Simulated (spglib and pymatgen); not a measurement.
Simulated powder pattern, Fe Kα, λ = 1.93735 Å (kinematic, ideal powder, no thermal factors, no anomalous dispersion; the 14 strongest lines at most, above 1 %, up to 2θ = 90°):

| 2θ (°) | I/Imax (%) |
|---|---|
| 36.23 | 100 |
| 39.51 | 80 |
| 42.22 | 21 |
| 44.36 | 25 |
| 45.52 | 20 |
| 60.93 | 16 |
| 62.90 | 22 |
| 63.82 | 22 |
| 69.80 | 11 |
| 74.23 | 16 |
| 75.93 | 14 |
| 76.91 | 9.8 |
| 80.43 | 11 |
| 82.09 | 12 |

Q: Which structure gives this pattern?
A. ReWO6, Fm-3m (No. 225), a = b = c = 7.6653 Å, α = β = γ = 90.00°
B. WO2F, C2/c (No. 15), a = 9.9523 Å, b = 5.5059 Å, c = 5.5023 Å, α = γ = 90.00°, β = 123.51°
C. LuWO4, P2/c (No. 13), a = 5.0442 Å, b = 5.3795 Å, c = 5.1695 Å, α = γ = 90.00°, β = 96.91°
D. W(OF)2, Pmc2₁ (No. 26), a = 6.5142 Å, b = 3.8813 Å, c = 7.6706 Å, α = β = γ = 90.00°

A: C, LuWO4, P2/c (No. 13), a = 5.0442 Å, b = 5.3795 Å, c = 5.1695 Å, α = γ = 90.00°, β = 96.91°

Other candidates: WO2F, DFT-relaxed, Materials Project mp-2675517; W(OF)2, DFT-relaxed, Materials Project mp-759764; ReWO6, DFT-relaxed, Materials Project mp-1404693.

Structure: Materials Project mp-754111, relaxed with DFT. Analysis: spglib and pymatgen, 0.01 Å.
